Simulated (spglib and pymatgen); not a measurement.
**K3SnIrCl8: one structure**

```yaml
crystal:
  lattice:
    - [9.68592, 0.00000, 0.00000]
    - [0.00000, 9.73492, 0.00000]
    - [0.00000, 0.00000, 8.04873]
  atoms:
    - { symbol: K, position: [0.24100, 0.37340, 0.93480] }
    - { symbol: K, position: [0.25900, 0.62660, 0.43480] }
    - { symbol: K, position: [0.75900, 0.37340, 0.93480] }
    - { symbol: K, position: [0.74100, 0.62660, 0.43480] }
    - { symbol: K, position: [0.00000, 0.86220, 0.00350] }
    - { symbol: K, position: [0.50000, 0.13780, 0.50350] }
    - { symbol: Sn, position: [0.00000, 0.09600, 0.52050] }
    - { symbol: Sn, position: [0.50000, 0.90400, 0.02050] }
    - { symbol: Ir, position: [0.50000, 0.68950, 0.84150] }
    - { symbol: Ir, position: [0.00000, 0.31050, 0.34150] }
    - { symbol: Cl, position: [0.50000, 0.81160, 0.58620] }
    - { symbol: Cl, position: [0.00000, 0.18840, 0.08620] }
    - { symbol: Cl, position: [0.68780, 0.93310, 0.21560] }
    - { symbol: Cl, position: [0.81220, 0.06690, 0.71560] }
    - { symbol: Cl, position: [0.31220, 0.93310, 0.21560] }
    - { symbol: Cl, position: [0.18780, 0.06690, 0.71560] }
    - { symbol: Cl, position: [0.00000, 0.52590, 0.18270] }
    - { symbol: Cl, position: [0.50000, 0.47410, 0.68270] }
    - { symbol: Cl, position: [0.74630, 0.68620, 0.83640] }
    - { symbol: Cl, position: [0.75370, 0.31380, 0.33640] }
    - { symbol: Cl, position: [0.25370, 0.68620, 0.83640] }
    - { symbol: Cl, position: [0.24630, 0.31380, 0.33640] }
    - { symbol: Cl, position: [0.50000, 0.56260, 0.09700] }
    - { symbol: Cl, position: [0.00000, 0.43740, 0.59700] }
    - { symbol: Cl, position: [0.00000, 0.85680, 0.42630] }
    - { symbol: Cl, position: [0.50000, 0.14320, 0.92630] }
```

Task: Write the same structure as an XYZ file.

Result: 
```xyz
26
Lattice="9.6859 0.0000 0.0000 0.0000 9.7349 0.0000 0.0000 0.0000 8.0487" Properties=species:S:1:pos:R:3 pbc="T T T"
K      2.3343     3.6350     7.5240
K      2.5087     6.0999     3.4996
K      7.3516     3.6350     7.5240
K      7.1773     6.0999     3.4996
K      0.0000     8.3934     0.0282
K      4.8430     1.3415     4.0525
Sn     0.0000     0.9346     4.1894
Sn     4.8430     8.8004     0.1650
Ir     4.8430     6.7122     6.7730
Ir     0.0000     3.0227     2.7486
Cl     4.8430     7.9009     4.7182
Cl     0.0000     1.8341     0.6938
Cl     6.6620     9.0837     1.7353
Cl     7.8669     0.6513     5.7597
Cl     3.0239     9.0837     1.7353
Cl     1.8190     0.6513     5.7597
Cl     0.0000     5.1196     1.4705
Cl     4.8430     4.6153     5.4949
Cl     7.2286     6.6801     6.7320
Cl     7.3003     3.0548     2.7076
Cl     2.4573     6.6801     6.7320
Cl     2.3856     3.0548     2.7076
Cl     4.8430     5.4769     0.7807
Cl     0.0000     4.2581     4.8051
Cl     0.0000     8.3409     3.4312
Cl     4.8430     1.3940     7.4555
```

The structure is the DFT-relaxed one (GGA, GGA+U or r2SCAN) of Materials Project entry mp-568970. Analysis: spglib and pymatgen, 0.01 Å.
